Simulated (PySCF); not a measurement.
Gas-phase reaction: AlI3 + 2 Al ⇌ 3 AlI

Energies from PySCF, thermal terms from the rigid-rotor harmonic-oscillator model, ideal gas at 1 bar. 'Table' is the NASA 1993 thermochemical table (part measured, part estimated). † marks an energy on the PBE0/def2-TZVP geometry and frequencies; other levels use their own. Open shells (unrestricted): Al (multiplicity 2, electronic degeneracy 6); the rest are closed-shell singlets. Spin-orbit splitting is ignored; it lowers the true energy and changes the entropy of Al. I: scalar-relativistic def2 core potential, no spin-orbit coupling. The harmonic model lacks anharmonicity and excited electronic states, which grow with temperature; levels with a mode under 35 cm⁻¹ are left out. Soft modes under 120 cm⁻¹ make the harmonic entropy rough for AlI3. The table's entry may be an old estimate for AlI3, AlI (not checked at source).

ΔH° and ΔS° at 298 K: table -262 kJ, 41 J/K; HF/def2-TZVP† -156 kJ, 40 J/K; PBE/def2-SVP -243 kJ, 39 J/K; PBE0/def2-QZVP† -220 kJ, 40 J/K; PBE0/def2-TZVP -223 kJ, 40 J/K; ωB97X-V/def2-TZVP† -217 kJ, 40 J/K.

With the heat capacities included, give log10 K at 600, 800, 1200, 1400, 2500 K for each.


```csv
T (K),table,HF/def2-TZVP†,PBE/def2-SVP,PBE0/def2-QZVP†,PBE0/def2-TZVP,ωB97X-V/def2-TZVP†
600,24.8,15.5,23.1,21.1,21.4,20.8
800,19.0,12.1,17.7,16.2,16.4,16.0
1200,13.2,8.5,12.2,11.3,11.4,11.1
1400,11.5,7.4,10.6,9.8,9.9,9.7
2500,6.9,4.6,6.3,5.9,6.0,5.8
```
Ten kJ in ΔG° is worth 0.87 decades in K at 600 K and 0.21 at 2500 K. Holding ΔH° and ΔS° at their 298 K values would give 7.6 (table), 5.3 (HF/def2-TZVP†), 7.1 (PBE/def2-SVP) at 2500 K.
